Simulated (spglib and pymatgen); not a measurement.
## TmFeGe2 structure problem

An unreduced description of a crystal follows.

```yaml
crystal:
  lattice:
    - [2.03440, 8.36828, 4.16508]
    - [-2.03440, -8.36828, 0.00000]
    - [2.03440, -8.36828, 4.16508]
  atoms:
    - { symbol: Fe, position: [0.29127, 0.80082, 0.21154] }
    - { symbol: Fe, position: [0.14907, 0.30082, 0.85374] }
    - { symbol: Ge, position: [0.72251, 0.30082, 0.28030] }
    - { symbol: Ge, position: [0.42588, 0.80082, 0.07693] }
    - { symbol: Ge, position: [0.71783, 0.80082, 0.78498] }
    - { symbol: Ge, position: [0.01446, 0.30082, 0.98835] }
    - { symbol: Tm, position: [0.07976, 0.80082, 0.42305] }
    - { symbol: Tm, position: [0.36058, 0.30082, 0.64223] }
```

**Question.** What is the symmetry of this crystal? Give space group, standard cell and sites.

**Answer.** Orthorhombic, point group mmm, Pearson symbol oS16; the primitive cell holds 8 atoms. Sites, in one of the equivalent choices of origin:

Space group Cmcm (No. 63); a = 4.0688 Å, b = 16.7366 Å, c = 4.1651 Å, α = 90.00°, β = 90.00°, γ = 90.00°

```tsv
atom	site	symmetry	x	y	z
Tm	4c	m2m	0.0000	0.1096	0.7500
Fe	4c	m2m	0.0000	0.6789	0.2500
Ge	4c	m2m	0.0000	0.5443	0.2500
Ge	4c	m2m	0.0000	0.2523	0.2500
```

The structure is the DFT-relaxed one (GGA, GGA+U or r2SCAN) of Materials Project entry mp-971806. (spglib and pymatgen; tolerance 0.01 Å.)
